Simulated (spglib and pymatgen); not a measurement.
**Y₅Ge₃: one structure**

A powder of Y5Ge3 is hexagonal.

Simulated powder pattern, Cu Kα, λ = 1.54184 Å (kinematic, ideal powder, no thermal factors, no anomalous dispersion; the 18 strongest lines at most, above 1 %, up to 2θ = 90°):

| 2θ (°) | I/Imax (%) |
|---|---|
| 27.68 | 20 |
| 30.28 | 20 |
| 32.20 | 31 |
| 34.95 | 84 |
| 35.16 | 100 |
| 36.65 | 42 |
| 46.70 | 9.7 |
| 51.54 | 19 |
| 53.94 | 29 |
| 56.36 | 10 |
| 57.17 | 12 |
| 57.41 | 8.6 |
| 57.72 | 13 |
| 67.14 | 7.2 |
| 67.78 | 7.1 |
| 69.85 | 12 |
| 70.35 | 16 |
| 82.48 | 8.4 |

Q: What lattice and cell parameters give these lines?

A: Centring P, a = b = 8.493 Å, c = 6.445 Å, α = β = 90.00°, γ = 120.00°. Lines: 27.68° (0002), 30.28° (1 0 -1 2), 32.20° (2 1 -3 0), 34.95° (1 1 -2 2), 35.16° (2 1 -3 1), 36.65° (3 0 -3 0), 46.70° (3 1 -4 1), 51.54° (2 2 -4 2), 53.94° (2 1 -3 3), 56.36° (3 2 -5 1), 57.17° (0004), 57.41° (4 1 -5 0), 57.72° (4 0 -4 2), 67.14° (2 1 -3 4), 67.78° (3 3 -6 1), 69.85° (3 0 -3 4), 70.35° (5 0 -5 2), 82.48° (2 1 -3 5). The structure behind the pattern has space group P6₃/mcm (No. 193); the lines alone need not fix it.

Structure: Materials Project mp-17751, relaxed with DFT. Analysis: spglib and pymatgen, 0.01 Å.
